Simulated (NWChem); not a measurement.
```csv
,SMILES,formula,geometry optimised at
A,C[SiH2]C=O,C2H6OSi,PBE0/def2-SVP
B,F[Si@@H]1OC[SiH2]1,CH5FOSi2,PBE0/def2-SVP
C,N#CC[SiH](F)F,C2H3F2NSi,B3LYP/6-31G* (spherical d)
D,[Si@H](N=C=O)(O)N,CH4N2O2Si,PBE-D3(BJ)/def2-SVP
```

Q: Rank by dipole moment, lowest first, as NWChem gives it at B3LYP/cc-pVTZ. Flexible species stand in one conformer each, which need not be the lowest.

A: A (1.82 D), B (2.14 D), C (2.96 D), D (3.80 D)
